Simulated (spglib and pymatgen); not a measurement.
SbCl₄F: a form to analyse

```
CELL_PARAMETERS angstrom
     -6.54093     6.54093     3.98131
      6.54093    -6.54093     3.98131
      6.54093     6.54093    -3.98131
ATOMIC_POSITIONS crystal
  Sb 0.44442 0.77011 0.76673
  Sb 0.32231 0.55558 0.32569
  Sb 0.00338 0.67769 0.23327
  Sb 0.22989 0.99662 0.67431
  Cl 0.73428 0.05407 0.76049
  Cl 0.02621 0.26572 0.31979
  Cl 0.29358 0.97379 0.23951
  Cl 0.94593 0.70642 0.68021
  Cl 0.90704 0.50218 0.99758
  Cl 0.09054 0.09296 0.59514
  Cl 0.50460 0.90946 0.00242
  Cl 0.49782 0.49540 0.40486
  Cl 0.36672 0.16583 0.92043
  Cl 0.55371 0.63328 0.79911
  Cl 0.24540 0.44629 0.07957
  Cl 0.83417 0.75460 0.20089
  Cl 0.77237 0.40554 0.28947
  Cl 0.51710 0.22763 0.63317
  Cl 0.11607 0.48290 0.71053
  Cl 0.59446 0.88393 0.36683
  F  0.17540 0.63368 0.30010
  F  0.12470 0.82460 0.45828
  F  0.33358 0.87530 0.69990
  F  0.36632 0.66642 0.54172
```

**Question.** Give it as an XYZ file.

**Answer.** 
```xyz
24
Lattice="-6.5409 6.5409 3.9813 6.5409 -6.5409 3.9813 6.5409 6.5409 -3.9813" Properties=species:S:1:pos:R:3 pbc="T T T"
Sb     7.1454     2.8848     1.7828
Sb     3.6561     0.6045     2.1985
Sb     5.9364    -2.8848     1.7828
Sb     9.4257    -0.6045     2.1985
Cl     0.5251     9.4235     0.1109
Cl     3.6583     0.5251    -0.1109
Cl     6.0158    -2.8826     4.0922
Cl     2.8826     6.0158     3.8704
Cl     3.8769     9.1733     1.6389
Cl     3.9086     3.8769    -1.6389
Cl     2.6640    -2.6323     5.6202
Cl     2.6323     2.6640     2.3424
Cl     4.7065     7.3345    -1.5443
Cl     5.7474     4.7065     1.5443
Cl     1.8345    -0.7935     2.4370
Cl     0.7935     1.8345     5.5256
Cl    -0.5060     4.2928     3.5372
Cl     2.2481     6.0349     0.4442
Cl     7.0469     2.2481    -0.4442
Cl     4.2928     0.5060     4.4255
F      4.9605    -1.0346     2.0264
F      7.5756    -1.5804     1.9549
F      8.1213     1.0346     2.0264
F      5.5063     1.5804     1.9549
```

Structure: Materials Project mp-23412, relaxed with DFT. By spglib and pymatgen, symprec 0.01 Å.
